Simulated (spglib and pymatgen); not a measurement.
**NaCoF$_{3}$: a form to analyse**

```yaml
crystal:
  lattice:
    - [1.52143, -4.95287, 0.00000]
    - [1.52143, 4.95287, 0.00000]
    - [0.00000, 0.00000, 7.43605]
  atoms:
    - { symbol: Na, position: [0.74724, 0.25276, 0.25000] }
    - { symbol: Na, position: [0.25276, 0.74724, 0.75000] }
    - { symbol: Co, position: [0.00000, 0.00000, 0.50000] }
    - { symbol: Co, position: [0.00000, 0.00000, 0.00000] }
    - { symbol: F, position: [0.07830, 0.92170, 0.25000] }
    - { symbol: F, position: [0.92170, 0.07830, 0.75000] }
    - { symbol: F, position: [0.36906, 0.63094, 0.43898] }
    - { symbol: F, position: [0.63094, 0.36906, 0.56102] }
    - { symbol: F, position: [0.63094, 0.36906, 0.93898] }
    - { symbol: F, position: [0.36906, 0.63094, 0.06102] }
```

Problem. Give the reciprocal lattice vectors (with 2π) and the volume of the Brillouin zone.

Solution. rows in 1/Å:
```
 2.0649  -0.6343   0.0000
 2.0649   0.6343   0.0000
 0.0000   0.0000   0.8450
```

Zone volume 2.213 Å⁻³.

Problem. How many irreducible k-points remain of a Γ-centred 15×15×6 mesh, with time reversal?

Solution. 256 of 1350.

Coordinates from mp-1078336 of the Materials Project (computed, not measured). By spglib and pymatgen, symprec 0.01 Å.
